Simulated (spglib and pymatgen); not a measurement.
**ErMn₂O₅ in Pbam**

Space group Pbam (No. 55); a = 7.1749 Å, b = 8.4273 Å, c = 5.6677 Å, α = β = γ = 90.00°

```csv
atom,site,symmetry,x,y,z
Er,4g,..m,0.1363,0.1706,0.0000
Mn,4h,..m,0.4127,0.3486,0.5000
Mn,4f,..2,0.0000,0.5000,0.2534
O,8i,1,0.3921,0.2064,0.2417
O,4h,..m,0.1529,0.4317,0.5000
O,4e,..2,0.0000,0.0000,0.2697
O,4g,..m,0.1648,0.4423,0.0000
```

Task: Generate every atomic position in the conventional cell.

Result: 32 atoms, in fractional coordinates:

```json
[
 {"atom": "Er", "x": "0.1363", "y": "0.1706", "z": "0.0000"},
 {"atom": "Er", "x": "0.3637", "y": "0.6706", "z": "0.0000"},
 {"atom": "Er", "x": "0.6363", "y": "0.3294", "z": "0.0000"},
 {"atom": "Er", "x": "0.8637", "y": "0.8294", "z": "0.0000"},
 {"atom": "Mn", "x": "0.0873", "y": "0.8486", "z": "0.5000"},
 {"atom": "Mn", "x": "0.4127", "y": "0.3486", "z": "0.5000"},
 {"atom": "Mn", "x": "0.5873", "y": "0.6514", "z": "0.5000"},
 {"atom": "Mn", "x": "0.9127", "y": "0.1514", "z": "0.5000"},
 {"atom": "Mn", "x": "0.0000", "y": "0.5000", "z": "0.2534"},
 {"atom": "Mn", "x": "0.0000", "y": "0.5000", "z": "0.7466"},
 {"atom": "Mn", "x": "0.5000", "y": "0.0000", "z": "0.2534"},
 {"atom": "Mn", "x": "0.5000", "y": "0.0000", "z": "0.7466"},
 {"atom": "O", "x": "0.1079", "y": "0.7064", "z": "0.2417"},
 {"atom": "O", "x": "0.1079", "y": "0.7064", "z": "0.7583"},
 {"atom": "O", "x": "0.3921", "y": "0.2064", "z": "0.2417"},
 {"atom": "O", "x": "0.3921", "y": "0.2064", "z": "0.7583"},
 {"atom": "O", "x": "0.6079", "y": "0.7936", "z": "0.2417"},
 {"atom": "O", "x": "0.6079", "y": "0.7936", "z": "0.7583"},
 {"atom": "O", "x": "0.8921", "y": "0.2936", "z": "0.2417"},
 {"atom": "O", "x": "0.8921", "y": "0.2936", "z": "0.7583"},
 {"atom": "O", "x": "0.1529", "y": "0.4317", "z": "0.5000"},
 {"atom": "O", "x": "0.3471", "y": "0.9317", "z": "0.5000"},
 {"atom": "O", "x": "0.6529", "y": "0.0683", "z": "0.5000"},
 {"atom": "O", "x": "0.8471", "y": "0.5683", "z": "0.5000"},
 {"atom": "O", "x": "0.0000", "y": "0.0000", "z": "0.2697"},
 {"atom": "O", "x": "0.0000", "y": "0.0000", "z": "0.7303"},
 {"atom": "O", "x": "0.5000", "y": "0.5000", "z": "0.2697"},
 {"atom": "O", "x": "0.5000", "y": "0.5000", "z": "0.7303"},
 {"atom": "O", "x": "0.1648", "y": "0.4423", "z": "0.0000"},
 {"atom": "O", "x": "0.3352", "y": "0.9423", "z": "0.0000"},
 {"atom": "O", "x": "0.6648", "y": "0.0577", "z": "0.0000"},
 {"atom": "O", "x": "0.8352", "y": "0.5577", "z": "0.0000"}
]
```

Coordinates from mp-19345 of the Materials Project (computed, not measured). By spglib and pymatgen, symprec 0.01 Å.
